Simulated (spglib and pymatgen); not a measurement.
Space group F-43m (No. 216); a = 7.0382 Å, b = 7.0382 Å, c = 7.0382 Å, α = 90.00°, β = 90.00°, γ = 90.00°

| atom | site | symmetry | x | y | z |
|---|---|---|---|---|---|
| Er | 4a | -43m | 0.0000 | 0.0000 | 0.0000 |
| Cu | 16e | .3m | 0.3758 | 0.3758 | 0.3758 |
| Ag | 4d | -43m | 0.7500 | 0.7500 | 0.7500 |

In the conventional cell, repeated periodically, the Ag atom at (0.7500, 0.7500, 0.7500) of the first cell is removed; no atom relaxes.

Problem. Give the symmetry of the changed crystal and its independent sites.

Solution. Cubic, point group -43m (order 24, from 24), Pearson symbol cP23. (No energy is implied.) Sites in one of the equivalent settings:

Space group P-43m (No. 215); a = b = c = 7.0382 Å, α = β = γ = 90.00°

```tsv
atom	site	symmetry	x	y	z
Er	4e	.3m	0.7500	0.7500	0.7500
Cu	4e	.3m	0.1258	0.1257	0.1258
Cu	12i	..m	0.1258	0.3742	0.3742
Ag	3d	-42.m	0.0000	0.0000	0.5000
```

Structure: Materials Project mp-1077498, relaxed with DFT. By spglib and pymatgen, symprec 0.01 Å.
